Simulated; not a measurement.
C3H7Se (SMILES [CH2][Se]CC), doublet, at a GFN2-xTB geometry. Base run: HF/def2-SVP.

Geometry (Å):
```xyz
11

C      1.4688    -0.2543     0.8654
Se     0.4155    -0.0538    -0.6163
C     -1.1808     0.7097     0.2660
C     -1.8327    -0.2840     1.2066
H      2.4285    -0.7106     0.7001
H      1.3987     0.4950     1.6364
H     -0.8441     1.6016     0.7982
H     -1.8563     1.0063    -0.5372
H     -1.1188    -0.6177     1.9571
H     -2.6787     0.1801     1.7107
H     -2.1891    -1.1549     0.6600
```
Charge 0, spin multiplicity 2.
Orbitals are unrestricted.
All else is at the program's defaults.

Each row names what was changed in the base input (with any setting that the change needs).

| change | basis functions | E (Eh) |
|---|---|---|
| base | 109 | -2517.08606 |
| basis = ANO-RCC-VDZP; relativity = spin-free X2C | 104 | -2545.80764 |
| basis = ANO-RCC-VDZP; relativity = none | 104 | -2498.86286 |
| basis = x2c-SVPall; relativity = spin-free X2C; nucleus = Gaussian | 109 | -2545.23952 |
| basis = jorge-DZP-DKH; relativity = spin-free X2C | 123 | -2545.63534 |
| basis = x2c-SVPall; relativity = spin-free X2C | 109 | -2545.25375 |
| basis = ANO-RCC-VDZP; relativity = spin-free X2C; nucleus = Gaussian | 104 | -2545.78891 |
| basis = x2c-SVPall; relativity = none | 109 | -2504.87808 |
| basis = jorge-DZP-DKH; relativity = spin-free X2C; nucleus = Gaussian | 123 | -2545.61896 |
| basis = jorge-DZP-DKH; relativity = none | 123 | -2510.94153 |

Absolute energies of different levels of theory aren't comparable as measures of quality.

The program warned in this series: the basis is contracted for relativity, which the run leaves out.

Basis sets contracted for a relativistic Hamiltonian are a mismatch without it, so the rows without relativity aren't non-relativistic limits. No row has spin-orbit coupling; sets with core potentials leave out the core electrons.
